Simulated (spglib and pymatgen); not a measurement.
Total pair distribution g(r) of the ideal crystal, all pairs weighted alike, broadened by a Gaussian of σ = 0.08 Å:

```
r (Å) | g(r)
      1.6 |  0.00
      1.7 |  0.01
      1.8 | ## 0.23
      1.9 | ################ 1.72
      2.0 | ############################## 3.24
      2.1 | ################ 1.73
      2.2 | ####### 0.81
      2.3 | ######### 1.00
      2.4 | ### 0.36
      2.5 |  0.03
      2.6 |  0.05
      2.7 | ### 0.31
      2.8 | #### 0.43
      2.9 | ## 0.20
      3.0 | ####### 0.74
      3.1 | ################### 2.09
      3.2 | #################### 2.19
      3.3 | ################ 1.78
      3.4 | ################ 1.74
      3.5 | ############# 1.37
      3.6 | ############# 1.44
      3.7 | ########## 1.08
      3.8 | ############### 1.57
      3.9 | ##################### 2.24
      4.0 | ########## 1.11
      4.1 | ## 0.22
      4.2 | ## 0.20
      4.3 | # 0.13
      4.4 | ## 0.22
      4.5 | ##### 0.55
      4.6 | ####### 0.75
      4.7 | ######## 0.86
      4.8 | ####### 0.81
      4.9 | ######## 0.82
      5.0 | ########### 1.23
      5.1 | ############ 1.32
      5.2 | ######### 1.00
      5.3 | ########### 1.15
      5.4 | ########## 1.08
      5.5 | ######## 0.82
      5.6 | ########## 1.12
      5.7 | ############## 1.51
      5.8 | ############ 1.34
      5.9 | ########## 1.10
      6.0 | ######## 0.88
```

Problem. Which structure gives this pair distribution?
A) BaDyFe2O5, Pmma (No. 51), a = 7.9409 Å, b = 3.9787 Å, c = 7.7314 Å, α = β = γ = 90.00°
B) Ba2TaFeO6, Fm-3m (No. 225), a = b = c = 8.2022 Å, α = β = γ = 90.00°
C) DyFe4(CuO4)3, Im-3 (No. 204), a = b = c = 7.4562 Å, α = β = γ = 90.00°
D) BaDyFe4O7, I-4 (No. 82), a = b = 6.3541 Å, c = 9.3304 Å, α = β = γ = 90.00°

Solution. D, BaDyFe4O7, I-4 (No. 82), a = b = 6.3541 Å, c = 9.3304 Å, α = β = γ = 90.00°

Other candidates: Ba2TaFeO6, DFT-relaxed, Materials Project mp-1205671; DyFe4(CuO4)3, DFT-relaxed, Materials Project mp-1189224; BaDyFe2O5, DFT-relaxed, Materials Project mp-24971.

The structure is the DFT-relaxed one (GGA, GGA+U or r2SCAN) of Materials Project entry mp-1103543. (spglib and pymatgen; tolerance 0.01 Å.)
